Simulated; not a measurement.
# WS2/WSe2: band offsets and transmission through a thin layer

Is the second crystal in WS2/WSe2 a barrier for electrons, for holes, or both? The lead is WS2 3R layers and the layer set into it WSe2 3R layers, on a common net of side 3.17 Å (+0.0 % and -3.9 % against typed lattice constants near PBE's). Layer spacings come from each crystal relaxed along the normal on that net, and the joins take the mean spacing. The first steps treat the bulk crystals alone. r2SCAN has lattice constants of its own, so the true strain differs.

Calculated with an electronic-structure code; r2SCAN+D3(BJ) DFT, plane waves, PAW files, in the first sound run; inputs show where later runs differ.

## (1) The starting structure

Symmetry: R3m, No. 160, trigonal system. Conventional cell: a = 3.170 Å, b = 3.170 Å, c = 18.500 Å, α = 90.00°, β = 90.00°, γ = 120.00°. Nearest to S lie 3 W at 2.41 Å. Nearest to W lie 6 S at 2.41 Å. S has 3 W at 2.41 Å nearest. Farther neighbours and most contacts between anions are not listed.

## (2) Relaxing along the normal, strain 0, crystal WS2 3R layers

The crystal is held to the common net and relaxed along the normal.

input.yaml

```yaml
crystal:
  lattice:
    - [3.17, 0.0, 0.0]
    - [-1.585, 2.74530053, 0.0]
    - [0.0, 0.0, 18.5]
  atoms:
    - { symbol: S, position: [0.3333333333, 0.6666666667, 0.0] }
    - { symbol: W, position: [0.0, 0.0, 0.0848648649] }
    - { symbol: S, position: [0.3333333333, 0.6666666667, 0.1697297297] }
    - { symbol: S, position: [0.0, 0.0, 0.3333333333] }
    - { symbol: W, position: [0.6666666667, 0.3333333333, 0.4181981982] }
    - { symbol: S, position: [0.0, 0.0, 0.5030630631] }
    - { symbol: S, position: [0.6666666667, 0.3333333333, 0.6666666667] }
    - { symbol: W, position: [0.3333333333, 0.6666666667, 0.7515315315] }
    - { symbol: S, position: [0.6666666667, 0.3333333333, 0.8363963964] }
kpoints:
  mp_grid: { grid: [8, 8, 2] }
scf:
  occupations: { method: fixed }
  max_iter: 120
hamiltonian:
  xc: r2scan
  dispersion: d3bj
output: {}
relax:
  f_tol: 0.01
  max_steps: 40
  cell: { fix: [a, b, angles] }
```

The run is started by

```sh
dft run input.yaml --threads 4 --pin off --max-ram 10240MiB --backend cpu --events-out ev --progress --plain --runs-dir out
```

Numbers of over 12 decimals in the logs are rounded to 6 here.

The program printed:

```text
Warning: the engine holds no damping parameters fitted to this dispersion correction and functional, so the run takes those fitted to r2scan beside the three-body term, which d3bj leaves out (hamiltonian.dispersion, under Limitations)
Engine: dft, x86_64-unknown-linux-gnu
Pseudopotentials: kind: paw
Pseudopotential: S, paw, valence charge 6, recommended cutoff 500 eV (meta_gga), S.paw
Pseudopotential: W, paw, valence charge 14, recommended cutoff 500 eV (meta_gga), W.paw
Functional definition: r2SCAN
  parameter k0 = 0.174
  parameter k1 = 0.065
  parameter a1 = 4.9479
  exchange = r2scan_x(k0 = k0, k1 = k1, a1 = a1)
  correlation = r2scan_c
Crystal: 9 atoms, lattice volume = 160.998 Å³
Basis set: ecut = 500 eV, 4069 PW (Γ), exchange–correlation on 96×96×540 points (64 copies of the dense FFT grid, shifted against one another)
Bands: 48, of which v1, the nominal top of the filled ones, is band 39 counted from 1 (38 counted from 0)
Symmetry: 18 space group operations
Space group: R3m (ITA 160), of the structure as read, at distance tolerance 5.4e-5 Å
k-points: 20 of 128 (time reversal used)
Non-local potential: S, projectors of the file, l = 0: 2, l = 1: 2, l = 2: 2
Non-local potential: W, projectors of the file, l = 0: 3, l = 1: 2, l = 2: 2, l = 3: 1
PAW form: soft (Blöchl's): semilocal exchange-correlation on the pseudo side does not see the compensation charge
PAW frozen core: S, regenerated for the run's functional (the file was generated under x = pbe(κ = 0.804, μ = 0.219515), c = pbe(β = 0.066725))
PAW frozen core: W, regenerated for the run's functional (the file was generated under x = pbe(κ = 0.804, μ = 0.219515), c = pbe(β = 0.066725))
PAW one-centre angular grid: S, 302 points (default); XC on 160 Gauss nodes
PAW one-centre angular grid: W, 590 points (default); XC on 160 Gauss nodes
Initial density: superposition of atomic densities (neutral atoms: chi_scale 0, normalization atom), corrected by the library's trained network
Initial wavefunctions: pseudopotential atomic-orbital guess
Functional: x = r2scan, c = r2scan; τ floored in thin density (d = 2e-4 eV/Å³)
SCF iter   1: F=—  HF=-36636.472139 eV  |F-HF|=—  |Δ(HF+E_count)|=         —  Δρ=7.89e-3  dr2=6.14e-2  dr2_τ=2.44e-1  ethr=1.77e-3  ⟨swp⟩=5.0  Hψ=3601  notcnv=0  defer=100
preconditioner: auto → Resta (q_TF=auto, 2.418 Å⁻¹)  ε∞=6.9  [insulator: Δε(μ)=1.244 eV  Ē_g=8.839 eV  n_scr=44 (ndim 8)  ℏωp=21.5 eV  f_vac=0.015  ε∞_Penn≈6.9]
SCF iter   2: F=—  HF=-36636.681124 eV  |F-HF|=—  |Δ(HF+E_count)|=   2.09e-1  Δρ=4.69e-3  dr2=2.43e-2  dr2_τ=2.80e-3  ethr=7.87e-5  ⟨swp⟩=2.3  Hψ=1721  notcnv=0  defer=130
SCF iter   3: F=—  HF=-36636.688211 eV  |F-HF|=—  |Δ(HF+E_count)|=   7.09e-3  Δρ=2.63e-3  dr2=5.40e-3  dr2_τ=5.37e-4  ethr=3.11e-5  ⟨swp⟩=2.2  Hψ=1242  notcnv=0  defer=133
SCF iter   4: F=—  HF=-36636.693195 eV  |F-HF|=—  |Δ(HF+E_count)|=   4.98e-3  Δρ=2.43e-4  dr2=1.26e-4  dr2_τ=7.36e-6  ethr=6.93e-6  ⟨swp⟩=2.2  Hψ=1497  notcnv=0  defer=133
SCF iter   5: F=—  HF=-36636.693234 eV  |F-HF|=—  |Δ(HF+E_count)|=   3.87e-5  Δρ=6.95e-5  dr2=1.26e-5  dr2_τ=4.28e-7  ethr=1.62e-7  ⟨swp⟩=2.1  Hψ=1521  notcnv=0  defer=116
SCF iter   6: F=—  HF=-36636.693357 eV  |F-HF|=—  |Δ(HF+E_count)|=   1.24e-4  Δρ=1.34e-5  dr2=5.79e-7  dr2_τ=3.98e-8  ethr=1.62e-8  ⟨swp⟩=2.0  Hψ=1391  notcnv=0  defer=58
SCF iter   7: F=-36636.693358 eV  HF=-36636.693358 eV  |F-HF|=3.86e-9  |Δ(HF+E_count)|=   1.82e-7  Δρ=3.01e-6  dr2=1.54e-8  dr2_τ=1.81e-9  ethr=1.28e-10  ⟨swp⟩=5.0  Hψ=3644  notcnv=0
SCF 1 converged in 7 iterations: F = -36636.693358 eV  dr2 = 1.54e-8
  greatest PAW one-centre occupation: 0.999 electrons in one spin orbital (limit 2), on the W atom at site 7 (counted from 0), in its partial waves of l = 0
relax step   1: F+E_penalty+E_count = -36636.69335769 eV  Δ(F+E_penalty+E_count) = +0.000e0 eV  max|allowed force component| = 2.475e-1 eV/Å  Δτ_max = 0.0000 Å  P = -1.113 GPa  Ω = 160.998 Å³  fix = [a, b, alpha, beta, gamma]  reactions: a -0.748, b -0.748 GPa  (7 SCF iters, dr2 threshold 1.00e-7 eV, accepted)
Crystal: 9 atoms, lattice volume = 163.024 Å³
Basis set: ecut = 500 eV, 4095 PW (Γ), exchange–correlation on 96×96×540 points (64 copies of the dense FFT grid, shifted against one another)
Initial density: handed on by an earlier stage of this run
Initial wavefunctions: those handed on with the density
iter 1 solved again at ethr=1.14e-5 eV; its pass at ethr=3.10e-3 eV (dr2=8.92e-3 eV) is discarded
SCF iter   1: F=—  HF=-36636.646951 eV  |F-HF|=—  |Δ(HF+E_count)|=         —  Δρ=2.82e-3  dr2=9.01e-3  dr2_τ=4.05e-2  ethr=1.14e-5  ⟨swp⟩=3.5  Hψ=3869  notcnv=0  defer=60
automatic band count: iteration 1 solves 44 bands in place of 48: the levels show a gap, and the empty bands left out lie too high to hold charge; the band table lists the bands solved (type scf.n_extra_bands for more)
preconditioner: auto → Resta (q_TF=auto, 2.413 Å⁻¹)  ε∞=7.3  [insulator: Δε(μ)=1.318 eV  Ē_g=8.526 eV  n_scr=44 (ndim 8)  ℏωp=21.4 eV  f_vac=0.024  ε∞_Penn≈7.3]
SCF iter   2: F=—  HF=-36636.693648 eV  |F-HF|=—  |Δ(HF+E_count)|=   4.67e-2  Δρ=1.72e-3  dr2=3.19e-3  dr2_τ=1.09e-4  ethr=1.14e-5  ⟨swp⟩=3.0  Hψ=1610  notcnv=0  defer=55
SCF iter   3: F=—  HF=-36636.693998 eV  |F-HF|=—  |Δ(HF+E_count)|=   3.50e-4  Δρ=3.11e-4  dr2=3.24e-4  dr2_τ=3.02e-5  ethr=4.10e-6  ⟨swp⟩=2.4  Hψ=1423  notcnv=0  defer=54
SCF iter   4: F=—  HF=-36636.694157 eV  |F-HF|=—  |Δ(HF+E_count)|=   1.59e-4  Δρ=1.59e-4  dr2=6.39e-5  dr2_τ=1.26e-5  ethr=4.15e-7  ⟨swp⟩=2.1  Hψ=1350  notcnv=0  defer=44
SCF iter   5: F=—  HF=-36636.694160 eV  |F-HF|=—  |Δ(HF+E_count)|=   3.03e-6  Δρ=6.21e-5  dr2=1.18e-5  dr2_τ=4.81e-7  ethr=8.19e-8  ⟨swp⟩=2.0  Hψ=1243  notcnv=0  defer=44
SCF iter   6: F=—  HF=-36636.694163 eV  |F-HF|=—  |Δ(HF+E_count)|=   2.70e-6  Δρ=2.74e-5  dr2=2.32e-6  dr2_τ=2.79e-8  ethr=1.52e-8  ⟨swp⟩=2.2  Hψ=1274  notcnv=0  defer=44
SCF iter   7: F=-36636.694163 eV  HF=-36636.694163 eV  |F-HF|=3.70e-8  |Δ(HF+E_count)|=   3.52e-7  Δρ=6.49e-6  dr2=1.33e-7  dr2_τ=1.30e-9  ethr=1.15e-9  ⟨swp⟩=5.1  Hψ=3470  notcnv=0
SCF 2 converged in 7 iterations: F = -36636.694163 eV  dr2 = 1.33e-7
relax step   2: F+E_penalty+E_count = -36636.69416296 eV  Δ(F+E_penalty+E_count) = -8.053e-4 eV  max|allowed force component| = 2.077e-1 eV/Å  Δτ_max = 0.0384 Å  P = +0.752 GPa  Ω = 163.024 Å³  energy of the carried Pulay correction = -5.557e-4 eV  fix = [a, b, alpha, beta, gamma]  reactions: a +0.451, b +0.451 GPa  (7 SCF iters, dr2 threshold 9.00e-7 eV, accepted)
Crystal: 9 atoms, lattice volume = 161.651 Å³
Basis set: ecut = 500 eV, 4081 PW (Γ), exchange–correlation on 96×96×540 points (64 copies of the dense FFT grid, shifted against one another)
iter 1 solved again at ethr=3.64e-6 eV; its pass at ethr=3.10e-3 eV (dr2=2.84e-3 eV) is discarded
SCF iter   1: F=—  HF=-36636.693884 eV  |F-HF|=—  |Δ(HF+E_count)|=         —  Δρ=1.56e-3  dr2=2.69e-3  dr2_τ=1.45e-2  ethr=3.64e-6  ⟨swp⟩=3.0  Hψ=4011  notcnv=0  defer=59
automatic band count: iteration 1 solves 44 bands in place of 48: the levels show a gap, and the empty bands left out lie too high to hold charge; the band table lists the bands solved (type scf.n_extra_bands for more)
preconditioner: auto → Resta (q_TF=auto, 2.416 Å⁻¹)  ε∞=7.3  [insulator: Δε(μ)=1.285 eV  Ē_g=8.520 eV  n_scr=44 (ndim 8)  ℏωp=21.5 eV  f_vac=0.015  ε∞_Penn≈7.3]
SCF iter   2: F=—  HF=-36636.701446 eV  |F-HF|=—  |Δ(HF+E_count)|=   7.56e-3  Δρ=1.00e-3  dr2=1.05e-3  dr2_τ=2.99e-5  ethr=3.44e-6  ⟨swp⟩=2.7  Hψ=1586  notcnv=0  defer=56
SCF iter   3: F=—  HF=-36636.701636 eV  |F-HF|=—  |Δ(HF+E_count)|=   1.90e-4  Δρ=3.17e-4  dr2=4.32e-4  dr2_τ=4.16e-5  ethr=1.34e-6  ⟨swp⟩=2.4  Hψ=1596  notcnv=0  defer=55
SCF iter   4: F=—  HF=-36636.701714 eV  |F-HF|=—  |Δ(HF+E_count)|=   7.79e-5  Δρ=1.02e-4  dr2=3.17e-5  dr2_τ=2.48e-6  ethr=5.54e-7  ⟨swp⟩=2.0  Hψ=1235  notcnv=0  defer=29
SCF iter   5: F=—  HF=-36636.701717 eV  |F-HF|=—  |Δ(HF+E_count)|=   3.11e-6  Δρ=4.00e-5  dr2=4.35e-6  dr2_τ=1.09e-7  ethr=4.07e-8  ⟨swp⟩=2.1  Hψ=1223  notcnv=0  defer=32
SCF iter   6: F=-36636.701718 eV  HF=-36636.701718 eV  |F-HF|=2.99e-9  |Δ(HF+E_count)|=   7.69e-7  Δρ=7.08e-6  dr2=1.32e-7  dr2_τ=6.48e-9  ethr=1.15e-9  ⟨swp⟩=5.6  Hψ=3588  notcnv=0
SCF 3 converged in 6 iterations: F = -36636.701718 eV  dr2 = 1.32e-7
relax step   3: F+E_penalty+E_count = -36636.70171775 eV  Δ(F+E_penalty+E_count) = -7.555e-3 eV  max|allowed force component| = 3.897e-3 eV/Å  Δτ_max = 0.0215 Å  P = -0.060 GPa  Ω = 161.651 Å³  energy of the carried Pulay correction = -1.798e-4 eV  fix = [a, b, alpha, beta, gamma]  reactions: a -0.082, b -0.082 GPa  (6 SCF iters, dr2 threshold 9.00e-7 eV, accepted)
Basis set: ecut = 500 eV, 4081 PW (Γ), exchange–correlation on 96×96×576 points (64 copies of the dense FFT grid, shifted against one another)
Initial wavefunctions: pseudopotential atomic-orbital guess (no wavefunctions were taken with the density)
iter 1 solved again at ethr=8.76e-8 eV; its pass at ethr=3.10e-3 eV (dr2=6.84e-5 eV) is discarded
SCF iter   1: F=—  HF=-36636.701743 eV  |F-HF|=—  |Δ(HF+E_count)|=         —  Δρ=1.87e-5  dr2=1.50e-7  dr2_τ=1.66e-7  ethr=8.76e-8  ⟨swp⟩=4.1  Hψ=6405  notcnv=0  defer=133
preconditioner: auto → Resta (q_TF=auto, 2.416 Å⁻¹)  ε∞=6.8  [insulator: Δε(μ)=1.282 eV  Ē_g=8.898 eV  n_scr=44 (ndim 8)  ℏωp=21.5 eV  f_vac=0.016  ε∞_Penn≈6.8]
SCF iter   2: F=—  HF=-36636.701865 eV  |F-HF|=—  |Δ(HF+E_count)|=   1.22e-4  Δρ=9.93e-6  dr2=5.75e-8  dr2_τ=4.27e-8  ethr=1.92e-10  ⟨swp⟩=2.8  Hψ=1762  notcnv=0  defer=106
SCF iter   3: F=—  HF=-36636.701866 eV  |F-HF|=—  |Δ(HF+E_count)|=   6.42e-7  Δρ=1.75e-6  dr2=1.34e-8  dr2_τ=1.57e-9  ethr=7.37e-11  ⟨swp⟩=2.0  Hψ=1438  notcnv=0  defer=106
SCF iter   4: F=—  HF=-36636.701866 eV  |F-HF|=—  |Δ(HF+E_count)|=   9.65e-9  Δρ=1.35e-6  dr2=7.20e-10  dr2_τ=9.42e-10  ethr=1.72e-11  ⟨swp⟩=2.0  Hψ=1257  notcnv=0  defer=106
SCF iter   5: F=-36636.701866 eV  HF=-36636.701866 eV  |F-HF|=5.09e-11  |Δ(HF+E_count)|=   1.34e-8  Δρ=1.66e-7  dr2=2.60e-11  dr2_τ=9.21e-12  ethr=1.00e-12  ⟨swp⟩=4.0  Hψ=4026  notcnv=0
SCF 4 converged in 5 iterations: F = -36636.701866 eV  dr2 = 2.60e-11
relax step   4: F+E_penalty+E_count = -36636.70186553 eV  Δ(F+E_penalty+E_count) = -1.478e-4 eV  max|allowed force component| = 3.872e-3 eV/Å  Δτ_max = 0.0000 Å  P = -0.060 GPa  Ω = 161.651 Å³  fix = [a, b, alpha, beta, gamma]  reactions: a -0.081, b -0.081 GPa  stress off target by 1.65e-2 GPa on what of the cell is left free  SCF on the basis re-selected at this cell (its energy is not comparable with the rows above)  (5 SCF iters)
basis re-selected at this cell: Δ(F+E_penalty+E_count) = -1.478e-4 eV, ΔP = +0.001 GPa vs the last step (what re-selecting the basis moved, of the pressure what is left beyond the Pulay correction that the steps carried, after the strain that the cell walked since its last selection, with what the two solves' SCF thresholds leave and, on support functions, any second-order correction that the steps lacked; it is no measure of the basis error at this ecutwfc). The dense FFT grid was sized anew with the basis: this SCF ran on 24×24×144 points, the steps before it on 24×24×135, so part of this shift can come from that change (see relax.cell in the input reference). [rest of the remark cut]
SCF converged after 5 iterations
Free energy (F): -36636.701866 eV
Harris-Foulkes:  -36636.701866 eV  (|F-HF|=5.09e-11)
Internal energy: -36636.701866 eV  (E = F + TS)
E sigma→0 (E₀):  -36636.701866 eV
Fermi energy:    11.446866 eV
--- Per-component energies (eV) ---
  E_band       = -636.757967
  E_kinetic    = 2001.950546
  E_local      = -5352.448971  (includes V_loc(G=0)·N_el)
  E_nonlocal   = 173.454726
  E_hartree    = 2127.750459
  E_xc         = -1300.881058
  E_vxc        = -1351.087643  (∫ρ·V_xc dr)
  E_paw        = -29436.697508  (= ΣΔE_a)
  E_vpaw       = -430.874807  (= ΣTr[D̂ρ^β])
  E_aug_tail   = -0.000141  (compensation charges beyond the density's cutoff)
  E_vtau       = 66.747109  (kinetic-family band-sum trace: ∫τ·v_τ [+ j·A + Jᵃ·Aᵃ] dr)
  E_ewald      = -4845.603699
  E_disp       = -1.803773  (pairwise vdW)
  E_core_change = -2.422447  (= ΣΔE_core)
  E_smearing   = -0.000000  (= −TS)
  E_closure    = 0.000000  (closes the sum)
  Σ components = -36636.701866   (vs F -36636.701866, Δ=0.00e0)
--- Forces (eV/Å), atoms counted from 1 ---
  atom   1  S     -0.00000000     0.00000000     0.00387189
  atom   2  W      0.00000000    -0.00000000    -0.00073194
  atom   3  S      0.00000000     0.00000000    -0.00314125
  atom   4  S      0.00000000     0.00000000     0.00387189
  atom   5  W     -0.00000000    -0.00000000    -0.00073194
  atom   6  S      0.00000000     0.00000000    -0.00314125
  atom   7  S     -0.00000000     0.00000000     0.00387189
  atom   8  W     -0.00000000    -0.00000000    -0.00073194
  atom   9  S      0.00000000     0.00000000    -0.00314125
  max |Σ_I F_I| component: 3.89e-6 eV/Å
--- Stress (GPa, compression-positive) ---
       -0.081184      -0.000000       0.000000
       -0.000000      -0.081184      -0.000000
        0.000000      -0.000000      -0.016504
  P = ⅓ Tr σ = -0.0596 GPa (-0.596 kbar)
--- Relaxed structure (3 steps of the walk, 3 accepted, 1 SCFs on fresh bases) ---
  F+E_penalty+E_count = -36636.70186553 eV   max|allowed force component| = 3.872e-3 eV/Å   (the final SCF, on the basis selected at the relaxed cell)
  cell:  # Å, volume = 161.6507 Å³
    - [3.170000, 0, 0]
    - [-1.585000, 2.745301, 0]
    - [0, 0, 18.574987]
  atoms:
    - { symbol: S, position: [0.333333, 0.666667, 0.000913688] }
    - { symbol: W, position: [0, 0, 0.084852] }
    - { symbol: S, position: [0.333333, 0.666667, 0.168829] }
    - { symbol: S, position: [0, 0, 0.334247] }
    - { symbol: W, position: [0.666667, 0.333333, 0.418186] }
    - { symbol: S, position: [0, 0, 0.502162] }
    - { symbol: S, position: [0.666667, 0.333333, 0.667580] }
    - { symbol: W, position: [0.333333, 0.666667, 0.751519] }
    - { symbol: S, position: [0.666667, 0.333333, 0.835495] }
```

It took 12 s on 4 threads of Intel Xeon Platinum 8559C (Emerald Rapids), shared host; peak memory 0.89 GiB; 47 s of CPU time.

Step by step:

```tsv
step	energy less that of the first step (eV)	largest force component (eV/Å)	pressure (GPa)	volume (Å³)
1	0.0000	0.2475	-1.11	161.00
2	-0.0008	0.2077	0.75	163.02
3	-0.0084	0.0039	-0.06	161.65
4*	-0.0085	0.0039	-0.06	161.65
```

Relaxation steps marked * repeat the geometry before them on a plane-wave basis chosen anew for their cell, so energy and pressure can jump there.

The run keeps the 18 symmetry operations that it works with, so distortions that break them were not tested.

```tsv
conventional cell, symmetrised	before	after	change
a (Å)	3.170	3.170	+0.0 %
b (Å)	3.170	3.170	+0.0 %
c (Å)	18.500	18.575	+0.4 %
volume (Å³/atom)	17.89	17.96	+0.4 %
```

The atoms that moved most (Å, as changes of fractional coordinates times the final cell):

```tsv
atom	dx	dy	dz	length
S7	0.000	0.000	0.017	0.017
S1	0.000	0.000	0.017	0.017
S4	0.000	0.000	0.017	0.017
S9	0.000	0.000	-0.017	0.017
S3	0.000	0.000	-0.017	0.017
S6	0.000	0.000	-0.017	0.017
```

The relaxed structure:

```cif
data_structure
_symmetry_space_group_name_H-M 'P 1'
_symmetry_Int_Tables_number 1
_cell_length_a 3.1700
_cell_length_b 3.1700
_cell_length_c 18.5750
_cell_angle_alpha 90.000
_cell_angle_beta 90.000
_cell_angle_gamma 120.000
_cell_volume 161.65
loop_
_atom_site_label
_atom_site_type_symbol
_atom_site_fract_x
_atom_site_fract_y
_atom_site_fract_z
_atom_site_occupancy
S1 S 0.33333 0.66667 0.00091 1
W2 W 0.00000 0.00000 0.08485 1
S3 S 0.33333 0.66667 0.16883 1
S4 S 0.00000 0.00000 0.33425 1
W5 W 0.66667 0.33333 0.41819 1
S6 S 0.00000 0.00000 0.50216 1
S7 S 0.66667 0.33333 0.66758 1
W8 W 0.33333 0.66667 0.75152 1
S9 S 0.66667 0.33333 0.83550 1
```

This step gave:

```yaml
free_energy: -36636.7019 eV
fermi_energy: 11.45 eV
pressure: -0.05962 GPa
```

The relaxation ends with a largest force component of 0.0039 eV/Å.

## (3) Band edges, strain 0, crystal WS2 3R layers

This step: r2SCAN DFT, plane waves, PAW files.

The band edges of this cell are searched, off the mesh as well.

input.yaml

```yaml
crystal:
  lattice:
    - [3.17, 0.0, 0.0]
    - [-1.585, 2.74530053, 0.0]
    - [0.0, 0.0, 18.5749867306]
  atoms:
    - { symbol: S, position: [0.3333333333, 0.6666666667, 0.0009136877] }
    - { symbol: W, position: [0.0, 0.0, 0.0848523586] }
    - { symbol: S, position: [0.3333333333, 0.6666666667, 0.1688285483] }
    - { symbol: S, position: [0.0, 0.0, 0.334247021] }
    - { symbol: W, position: [0.6666666667, 0.3333333333, 0.4181856919] }
    - { symbol: S, position: [0.0, 0.0, 0.5021618817] }
    - { symbol: S, position: [0.6666666667, 0.3333333333, 0.6675803544] }
    - { symbol: W, position: [0.3333333333, 0.6666666667, 0.7515190252] }
    - { symbol: S, position: [0.6666666667, 0.3333333333, 0.835495215] }
kpoints:
  mp_grid: { grid: [12, 12, 2] }
  band_path: { path: [VBM, CBM], npoints: 24 }
scf:
  occupations: { method: fixed }
  max_iter: 120
hamiltonian:
  xc: r2scan
output:
  eigenvalues: true
checkpoint:
  write: WS2.run
  compress: false
  write_wavefunctions: false
```

The program printed:

```text
[...]
Crystal: 9 atoms, lattice volume = 161.651 Å³
Basis set: ecut = 500 eV, 4081 PW (Γ), exchange–correlation on 96×96×576 points (64 copies of the dense FFT grid, shifted against one another)
Bands: 48, of which v1, the nominal top of the filled ones, is band 39 counted from 1 (38 counted from 0)
Symmetry: 18 space group operations
[...]
k-points: 38 of 288 (time reversal used)
[...]
SCF iter   1: F=—  HF=-36634.676101 eV  |F-HF|=—  |Δ(HF+E_count)|=         —  Δρ=7.94e-3  dr2=6.51e-2  dr2_τ=2.51e-1  ethr=1.77e-3  ⟨swp⟩=5.0  Hψ=6851  notcnv=0  defer=183
[...]
SCF iter   7: F=-36634.898338 eV  HF=-36634.898338 eV  |F-HF|=8.57e-9  |Δ(HF+E_count)|=   2.10e-7  Δρ=3.22e-6  dr2=1.58e-8  dr2_τ=1.71e-9  ethr=1.28e-10  ⟨swp⟩=9.9  Hψ=7115  notcnv=0
SCF 1 converged in 7 iterations: F = -36634.898338 eV  dr2 = 1.58e-8
[...]
NSCF: frozen V_eff on 34 k-points
[...]
SCF converged after 7 iterations
Free energy (F): -36634.898338 eV
[...]
Internal energy: -36634.898338 eV  (E = F + TS)
E sigma→0 (E₀):  -36634.898338 eV
Fermi energy:    11.446934 eV
[...]
--- Band table (eV; the first three rows and the last of 38) ---
  k-point 0: bands = [... 35 lower, 9.7468, 10.2262, 11.2955, 11.2955, 13.7713, 13.7713, 13.8251, 13.8251, ... 5 higher]
  k-point 1: bands = [... 35 lower, 8.9707, 10.8269, 10.8269, 11.4469, 13.7874, 13.7874, 13.7874, 13.7874, ... 5 higher]
  k-point 2: bands = [... 35 lower, 9.9189, 10.2254, 11.1062, 11.1120, 13.6742, 13.7384, 13.7550, 13.7777, ... 5 higher]
  k-point 37: bands = [... 35 lower, 8.1985, 10.7069, 10.7069, 10.7069, 12.6703, 12.6703, 12.6703, 14.1829, ... 5 higher]
```

It took 21 s on 4 threads; peak memory 0.94 GiB.

Numbers from this step:

```
free energy         : -36634.8983 eV
gap on the k-mesh   : 1.155 eV
gap on path         : 1.146 eV, by band count; negative where bands overlap
edge places on path : 0, 0.7221 1/A along the path
```

Electronic bands along the path, in eV, zero at the Fermi level (highest filled level under fixed occupations); v1 is the highest filled band, c1 the lowest empty one:

```tsv
point	v4	v3	v2	v1	c1	c2	c3	c4
VBM	-2.48	-0.62	-0.62	0.00	2.34	2.34	2.34	2.34
halfway	-1.69	-1.13	-0.84	-0.73	1.76	1.95	2.06	2.19
CBM	-2.02	-1.68	-1.68	-1.64	1.15	1.68	1.68	2.30
```

The searched edges give 1.15 eV, against 1.16 eV on the mesh.

[end of part 1 of 5]

[Logs are printed without paths, hosts, clocks, repeated set-up lines and the standing remarks that a program may print on its own settings, such as how far it seeks lower states.]

[Hosts, paths, dates, database ids (printed as entryN), source tags and the programs' standing remarks are cut or masked in the printed files.]
